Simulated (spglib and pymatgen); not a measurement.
```xyz
34
Lattice="6.9726 0.0000 0.0000 0.0000 17.4095 0.0000 -3.3455 0.0000 6.0463" Properties=species:S:1:pos:R:3 pbc="T T T"
Rb     3.4879     5.0279     3.3291
Rb     0.1393    12.3816     2.7172
Rb    -1.5335    13.7326     5.7403
Rb     5.1606     3.6769     0.3059
Rb     2.5021     7.3050     0.0272
Rb     1.1251    10.1045     6.0191
Rb     2.7978    16.0098     2.9959
Rb     0.8293     1.3997     3.0503
Rb     0.0085     5.3900     2.7432
Rb     3.6187    12.0195     3.3031
Rb     5.2914    14.0947     0.2799
Rb    -1.6643     3.3148     5.7663
Rb     3.5651     8.6194     3.2777
Rb     0.0620     8.7900     2.7686
Rb    -1.6107    17.3242     5.7917
Rb     5.2379     0.0853     0.2545
Fe    -0.6770    15.7173     3.0256
Fe     4.3041     1.6922     3.0207
Fe     2.6314     7.0125     6.0438
Fe     0.9958    10.3969     0.0024
O      6.6719    11.7775     0.0193
O     -3.0447     5.6320     6.0269
O     -1.3720     3.0728     3.0038
O      4.9991    14.3367     3.0425
O      2.0646    10.4561     1.5551
O      1.5626     6.9533     4.4912
O      3.2353     1.7514     1.4680
O      0.3918    15.6581     4.5782
O     -1.3144    10.5275     4.4736
O      4.9415     6.8820     1.5726
O      3.2688     1.8228     4.5958
O      0.3584    15.5867     1.4505
O     -1.6728     0.0000     3.0231
O      0.0000     8.7047     0.0000
```

Question: Find the space group, the conventional cell and the occupied Wyckoff positions.

Answer: Monoclinic, point group 2/m, Pearson symbol mP34; the primitive cell holds 34 atoms. Sites, in one of the equivalent choices of origin:

Space group P2₁/c (No. 14); a = 6.9726 Å, b = 17.4095 Å, c = 6.9101 Å, α = 90.00°, β = 118.96°, γ = 90.00°

```tsv
atom	site	symmetry	x	y	z
Rb	4e	1	0.7644	0.2112	0.0506
Rb	4e	1	0.3610	0.4196	0.0045
Rb	4e	1	0.2189	0.3096	0.4537
Rb	4e	1	0.7714	0.0049	0.0421
Fe	4e	1	0.1430	0.5972	0.0004
O	4e	1	0.0416	0.1765	0.4968
O	4e	1	0.5805	0.1006	0.2428
O	4e	1	0.1665	0.8953	0.2399
O	2c	-1	0.0000	0.0000	0.5000
```

Coordinates from mp-561139 of the Materials Project (computed, not measured). Worked out with spglib and pymatgen to 0.01 Å.
